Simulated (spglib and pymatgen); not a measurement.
## Zr$_{3}$As$_{2}$: one structure

This cell was written in a non-standard basis with a shifted origin.

```xyz
20
Lattice="9.0980 11.3579 4.1803 -11.4482 -8.5573 -3.2858 5.2762 1.7134 8.4978" Properties=species:S:1:pos:R:3 pbc="T T T"
As    -5.1207    -4.2496     1.2009
As    -3.6316    -0.6394     1.7286
As     5.2101     2.3306     7.7409
As    -0.5060    -1.9454     6.1109
As    -0.9152     1.0484     3.5812
As     2.4937     0.6429     5.8883
As     6.6991     5.9409     8.2685
As     2.0845     3.6367     3.3586
Zr     4.2226     5.4856     3.1872
Zr    -3.2248    -3.1676     2.7942
Zr    -0.0330     2.5113     1.3186
Zr    -2.6305    -0.7520     4.7113
Zr    -3.6647    -2.5335    -0.3470
Zr    -0.8730    -0.7994     1.5586
Zr     4.8033     4.8589     6.6752
Zr     1.7873     0.8798     3.2905
Zr     2.4514     2.4907     7.9108
Zr    -7.2392    -6.1140     1.4723
Zr    -0.2088     0.8115     6.1790
Zr    -2.6441    -3.7944     6.2822
```

Find the space group, the conventional cell and the occupied Wyckoff positions.

Orthorhombic, point group mmm, Pearson symbol oP20; the primitive cell holds 20 atoms. Sites, in one of the equivalent choices of origin:

Space group Pnma (No. 62); a = 10.588 Å, b = 3.764 Å, c = 10.148 Å, α = β = γ = 90.00°

```csv
atom,site,symmetry,x,y,z
Zr,4c,.m.,0.2153,0.7500,0.2037
Zr,4c,.m.,0.1242,0.2500,0.4325
Zr,4c,.m.,0.4557,0.2500,0.3746
As,4c,.m.,0.1943,0.2500,0.9992
As,4c,.m.,0.0278,0.2500,0.6791
```

The structure is the DFT-relaxed one (GGA, GGA+U or r2SCAN) of Materials Project entry mp-972228. Worked out with spglib and pymatgen to 0.01 Å.
